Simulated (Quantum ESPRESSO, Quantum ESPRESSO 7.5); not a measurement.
# LiZnCl3 (cubic perovskite type): gap and tunnelling decay against the lattice constant

How does squeezing or stretching LiZnCl3 (cubic perovskite type) change its quality as a tunnel barrier?

Method: plane-wave DFT, PBE, GBRV ultrasoft pseudopotentials, in Quantum ESPRESSO 7.5.

The structure was built from a prototype and need not be the compound's stable phase.

### 1. Set-up

It takes space group Pm-3m (No. 221, cubic). The conventional cell has a = 4.573 Å, b = 4.573 Å, c = 4.573 Å, α = 90.00°, β = 90.00°, γ = 90.00°. Nearest to Li lie 12 Cl at 3.23 Å. Nearest to Cl lie 2 Zn at 2.29 Å. Nearest to Zn lie 6 Cl at 2.29 Å. Farther neighbours and most contacts between anions are not listed.

As a file:

```cif
data_structure
_symmetry_space_group_name_H-M 'Pm-3m'
_symmetry_Int_Tables_number 221
_cell_length_a 4.5730
_cell_length_b 4.5730
_cell_length_c 4.5730
_cell_angle_alpha 90.000
_cell_angle_beta 90.000
_cell_angle_gamma 90.000
_cell_volume 95.63
loop_
_atom_site_label
_atom_site_type_symbol
_atom_site_symmetry_multiplicity
_atom_site_Wyckoff_symbol
_atom_site_fract_x
_atom_site_fract_y
_atom_site_fract_z
_atom_site_occupancy
Li1 Li 1 a 0.00000 0.00000 0.00000 1
Cl1 Cl 3 c 0.50000 0.50000 0.00000 1
Zn1 Zn 1 b 0.50000 0.50000 0.50000 1
```

### 2. Self-consistent run, a = 4.573 Å

pwcond needs a cell whose third axis lies along the current and stands perpendicular to the other two.

a0.scf.in reads:

```
&control
  prefix = 'a0.scf'
  outdir = './out'
  pseudo_dir = './pseudo'
  calculation = 'scf'
  tprnfor = .true.
/
&system
  ibrav = 0
  nat = 5
  ntyp = 3
  ecutwfc = 40
  ecutrho = 200
  occupations = 'fixed'
  nbnd = 26
/
&electrons
  conv_thr = 1e-09
  mixing_beta = 0.6
  electron_maxstep = 120
/
ATOMIC_SPECIES
  Li  6.9400  li_pbe_v1.4.uspp.F.UPF
  Cl  35.4500  cl_pbe_v1.4.uspp.F.UPF
  Zn  65.3800  zn_pbe_v1.uspp.F.UPF
CELL_PARAMETERS angstrom
  4.57300000000000 0.00000000000000 0.00000000000000
  0.00000000000000 4.57300000000000 0.00000000000000
  0.00000000000000 0.00000000000000 4.57300000000000
ATOMIC_POSITIONS crystal
  Li  0.000000000000 0.000000000000 0.000000000000
  Cl  0.500000000000 0.500000000000 0.000000000000
  Zn  0.500000000000 0.500000000000 0.500000000000
  Cl  0.500000000000 0.000000000000 0.500000000000
  Cl  0.000000000000 0.500000000000 0.500000000000
K_POINTS automatic
  6 6 6 0 0 0
```

On the command line:

```
OMP_NUM_THREADS=1 mpirun -n 4 pw.x -nk 4 -in a0.scf.in > a0.scf.out
```

What it wrote:

```text
Program PWSCF v.7.5 starts
[citation notice left out]

     Parallel version (MPI & OpenMP), running on       4 processor cores
     Number of MPI processes:                 4
     Threads/MPI process:                     1

     MPI processes distributed on     1 nodes
[...]
Current dimensions of program PWSCF are:
     Max number of different atomic species (ntypx) = 10
     Max number of k-points (npk) =  40000
     Max angular momentum in pseudopotentials (lmaxx) =  4
     Message from routine setup:
     using ibrav=0 with symmetry is DISCOURAGED, use correct ibrav instead

     K-points division:     npool     =       4
     Subspace diagonalization in iterative solution of the eigenvalue problem:
     a serial algorithm will be used

     G-vector sticks info
     --------------------
     sticks:   dense  smooth     PW     G-vecs:    dense   smooth      PW
     Sum        1201     949    293                31031    22119    3743

     Using Slab Decomposition

     bravais-lattice index     =            0
     lattice parameter (alat)  =       8.6417  a.u.
     unit-cell volume          =     645.3573 (a.u.)^3
     number of atoms/cell      =            5
     number of atomic types    =            3
     number of electrons       =        44.00
     number of Kohn-Sham states=           26
     kinetic-energy cutoff     =      40.0000  Ry
     charge density cutoff     =     200.0000  Ry
     scf convergence threshold =      1.0E-09
     mixing beta               =       0.6000
     number of iterations used =            8  plain     mixing
     Exchange-correlation= SLA  PW   PBE  PBE
                           (   1   4   3   4   0   0   0)

     celldm(1)=   8.641718  celldm(2)=   0.000000  celldm(3)=   0.000000
     celldm(4)=   0.000000  celldm(5)=   0.000000  celldm(6)=   0.000000

     crystal axes: (cart. coord. in units of alat)
               a(1) = (   1.000000   0.000000   0.000000 )
               a(2) = (   0.000000   1.000000   0.000000 )
               a(3) = (   0.000000   0.000000   1.000000 )

     reciprocal axes: (cart. coord. in units 2 pi/alat)
               b(1) = (  1.000000  0.000000  0.000000 )
               b(2) = (  0.000000  1.000000  0.000000 )
               b(3) = (  0.000000  0.000000  1.000000 )

     PseudoPot. # 1 for Li read from file:
     ./pseudo/li_pbe_v1.4.uspp.F.UPF
     Pseudo is Ultrasoft, Zval =  3.0
     Generated by new atomic code, or converted to UPF format
     Using radial grid of  751 points,  5 beta functions with:
                l(1) =   0
                l(2) =   0
                l(3) =   0
                l(4) =   1
                l(5) =   1
     Q(r) pseudized with 10 coefficients,  rinner =    1.150   1.150   1.150

     PseudoPot. # 2 for Cl read from file:
     ./pseudo/cl_pbe_v1.4.uspp.F.UPF
     Pseudo is Ultrasoft + core correction, Zval =  7.0
     Generated by new atomic code, or converted to UPF format
     Using radial grid of  909 points,  6 beta functions with:
                l(1) =   0
                l(2) =   0
                l(3) =   1
                l(4) =   1
                l(5) =   2
                l(6) =   2
     Q(r) pseudized with  8 coefficients,  rinner =    1.300   1.300   1.300
                                                       1.300   1.300

     PseudoPot. # 3 for Zn read from file:
     ./pseudo/zn_pbe_v1.uspp.F.UPF
     Pseudo is Ultrasoft, Zval = 20.0
     Generated by new atomic code, or converted to UPF format
     Using radial grid of  943 points,  6 beta functions with:
                l(1) =   0
                l(2) =   0
                l(3) =   1
                l(4) =   1
                l(5) =   2
                l(6) =   2
     Q(r) pseudized with  8 coefficients,  rinner =    1.100   1.100   1.100
                                                       1.100   1.100

     atomic species   valence    mass     pseudopotential
     Li                3.00     6.94000     Li( 1.00)
     Cl                7.00    35.45000     Cl( 1.00)
     Zn               20.00    65.38000     Zn( 1.00)

     48 Sym. Ops., with inversion, found

   Cartesian axes

     site n.     atom                  positions (alat units)
         1        Li     tau(   1) = (   0.0000000   0.0000000   0.0000000  )
         2        Cl     tau(   2) = (   0.5000000   0.5000000   0.0000000  )
         3        Zn     tau(   3) = (   0.5000000   0.5000000   0.5000000  )
         4        Cl     tau(   4) = (   0.5000000   0.0000000   0.5000000  )
         5        Cl     tau(   5) = (   0.0000000   0.5000000   0.5000000  )

     number of k points=    20
                       cart. coord. in units 2pi/alat
        k(    1) = (   0.0000000   0.0000000   0.0000000), wk =   0.0092593
        k(    2) = (   0.0000000   0.0000000   0.1666667), wk =   0.0555556
        k(    3) = (   0.0000000   0.0000000   0.3333333), wk =   0.0555556
        k(    4) = (   0.0000000   0.0000000  -0.5000000), wk =   0.0277778
        k(    5) = (   0.0000000   0.1666667   0.1666667), wk =   0.1111111
        k(    6) = (   0.0000000   0.1666667   0.3333333), wk =   0.2222222
        k(    7) = (   0.0000000   0.1666667  -0.5000000), wk =   0.1111111
        k(    8) = (   0.0000000   0.3333333   0.3333333), wk =   0.1111111
        k(    9) = (   0.0000000   0.3333333  -0.5000000), wk =   0.1111111
        k(   10) = (   0.0000000  -0.5000000  -0.5000000), wk =   0.0277778
[...]
k(   20) = (  -0.5000000  -0.5000000  -0.5000000), wk =   0.0092593

     Dense  grid:    31031 G-vectors     FFT dimensions: (  40,  40,  40)

     Smooth grid:    22119 G-vectors     FFT dimensions: (  36,  36,  36)

     Estimated max dynamical RAM per process >      55.59 MB

     Estimated total dynamical RAM >     199.65 MB

     Initial potential from superposition of free atoms

     starting charge      43.5491, renormalised to      44.0000

     negative rho (up, down):  4.698E-02 0.000E+00
     Starting wfcs are   30 randomized atomic wfcs

     total cpu time spent up to now is        1.2 secs

     per-process dynamical memory:    50.6 Mb

     Self-consistent Calculation

     iteration #  1     ecut=    40.00 Ry     beta= 0.60
     Davidson diagonalization with overlap
     ethr =  1.00E-02,  avg # of iterations =  3.2

     negative rho (up, down):  4.800E-02 0.000E+00

     total cpu time spent up to now is        1.5 secs

     total energy              =    -575.93847446 Ry
     estimated scf accuracy    <       0.64923713 Ry

     iteration #  2     ecut=    40.00 Ry     beta= 0.60
[...]
negative rho (up, down):  4.694E-02 0.000E+00

[...]
total energy              =    -576.16507313 Ry
     estimated scf accuracy    <       0.48425307 Ry

     iteration #  3     ecut=    40.00 Ry     beta= 0.60
[...]
negative rho (up, down):  4.577E-02 0.000E+00

[...]
total energy              =    -576.25341263 Ry
     estimated scf accuracy    <       0.00411325 Ry

     iteration #  4     ecut=    40.00 Ry     beta= 0.60
[...]
negative rho (up, down):  4.546E-02 0.000E+00

[...]
total energy              =    -576.25553826 Ry
     estimated scf accuracy    <       0.00177482 Ry

     iteration #  5     ecut=    40.00 Ry     beta= 0.60
[...]
negative rho (up, down):  4.535E-02 0.000E+00

[...]
total energy              =    -576.25605569 Ry
     estimated scf accuracy    <       0.00009009 Ry

     iteration #  6     ecut=    40.00 Ry     beta= 0.60
[...]
negative rho (up, down):  4.532E-02 0.000E+00

[...]
total energy              =    -576.25608808 Ry
     estimated scf accuracy    <       0.00000435 Ry

     iteration #  7     ecut=    40.00 Ry     beta= 0.60
[...]
negative rho (up, down):  4.529E-02 0.000E+00

[...]
total energy              =    -576.25609188 Ry
     estimated scf accuracy    <       0.00000149 Ry

     iteration #  8     ecut=    40.00 Ry     beta= 0.60
[...]
negative rho (up, down):  4.528E-02 0.000E+00

[...]
total energy              =    -576.25609226 Ry
     estimated scf accuracy    <          7.8E-09 Ry

     iteration #  9     ecut=    40.00 Ry     beta= 0.60
[...]
negative rho (up, down):  4.528E-02 0.000E+00

[...]
total energy              =    -576.25609228 Ry
     estimated scf accuracy    <          9.7E-09 Ry

     iteration # 10     ecut=    40.00 Ry     beta= 0.60
[...]
negative rho (up, down):  4.528E-02 0.000E+00

[...]
End of self-consistent calculation

          k = 0.0000 0.0000 0.0000 (  2777 PWs)   bands (ev):

  -119.9493 -74.1419 -74.1419 -74.1419 -41.9238 -10.9097  -9.2801  -9.2801
    -1.0402  -1.0402  -1.0402  -0.7013  -0.7013  -0.2491  -0.2491  -0.2491
     3.0774   3.0774   3.0774   3.4290   3.4290   3.4290   6.3511   8.5706
    12.3880  12.9377

          k = 0.0000 0.0000 0.1667 (  2765 PWs)   bands (ev):

  -119.9493 -74.1419 -74.1419 -74.1419 -41.9238 -10.8222  -9.3622  -9.2752
    -1.3397  -1.0827  -1.0827  -1.0397  -0.7008  -0.1453  -0.1453   0.3963
     2.9832   3.0160   3.0160   3.0428   3.3725   3.3725   6.9447   9.0104
    12.0041  12.7242

          k = 0.0000 0.0000 0.3333 (  2754 PWs)   bands (ev):

  -119.9493 -74.1420 -74.1419 -74.1419 -41.9238 -10.6014  -9.5743  -9.2655
    -1.9201  -1.1498  -1.1498  -1.0387  -0.6997   0.0601   0.0601   1.0767
     2.3350   2.8054   2.8104   2.8104   3.3331   3.3331   8.3335   9.9857
    11.2700  12.3858

          k = 0.0000 0.0000-0.5000 (  2762 PWs)   bands (ev):

  -119.9493 -74.1420 -74.1419 -74.1419 -41.9238 -10.4408  -9.7317  -9.2606
    -2.1278  -1.1777  -1.1777  -1.0382  -0.6992   0.1676   0.1676   1.6567
     1.7008   2.6807   2.6807   2.7211   3.3328   3.3328   9.5226  10.5398
    10.6616  12.2398

          k = 0.0000 0.1667 0.1667 (  2754 PWs)   bands (ev):

  -119.9493 -74.1419 -74.1419 -74.1419 -41.9238 -10.7355  -9.3904  -9.3168
    -1.3852  -1.2548  -1.0894  -1.0844  -1.0726  -0.0419   0.0072   0.8859
     2.4590   2.9083   2.9901   3.1318   3.2829   3.5904   7.3833   9.3818
    12.1199  12.2602

          k = 0.0000 0.1667 0.3333 (  2751 PWs)   bands (ev):

  -119.9493 -74.1420 -74.1419 -74.1419 -41.9238 -10.5159  -9.5711  -9.3237
    -1.9179  -1.2889  -1.1721  -1.1486  -1.0774   0.1314   0.1666   1.5141
     1.9808   2.5980   2.8272   3.2040   3.2267   3.6009   8.6178  10.2675
    11.4199  12.1595

[...]
highest occupied, lowest unoccupied level (ev):     4.5835    6.3511

!    total energy              =    -576.25609228 Ry
     estimated scf accuracy    <          4.4E-10 Ry

     The total energy is the sum of the following terms:
     one-electron contribution =    -565.91871704 Ry
     hartree contribution      =     295.31182215 Ry
     xc contribution           =     -74.32806490 Ry
     ewald contribution        =    -231.32113249 Ry

     convergence has been achieved in  10 iterations

     negative rho (up, down):  4.528E-02 0.000E+00

     Forces acting on atoms (cartesian axes, Ry/au):

     atom    1 type  1   force =     0.00000000    0.00000000    0.00000000
     atom    2 type  2   force =     0.00000000    0.00000000    0.00000000
     atom    3 type  3   force =     0.00000000    0.00000000    0.00000000
     atom    4 type  2   force =     0.00000000    0.00000000    0.00000000
     atom    5 type  2   force =     0.00000000    0.00000000    0.00000000

     Total force =     0.000000     Total SCF correction =     0.000000

[...]
=------------------------------------------------------------------------------=
   JOB DONE.
=------------------------------------------------------------------------------=
```

Elapsed: 6 s, on 4 MPI ranks of Intel Xeon 6975P-C (Granite Rapids), shared host; peak memory 0.39 GiB; 23 s of CPU time.

Read from the output:

| Item | Value |
| --- | --- |
| free energy | -7840.3636 eV |
| valence top, on the run's zero | 4.584 eV |
| conduction bottom, on the run's zero | 6.351 eV |
| gap by band count | 1.768 eV |

[end of part 1 of 4]

[Logs are printed without paths, hosts, clocks, repeated set-up lines and the standing remarks that a program may print on its own settings, such as how far it seeks lower states.]

[Hosts, paths, dates, database ids (printed as entryN), source tags and the programs' standing remarks are cut or masked in the printed files.]

[Maps of the electrostatic potential energy from the unnamed code leave out the sawtooth potential of an applied field or a dipole correction, so their vacuum need not be flat; planar profiles and work functions include it.]
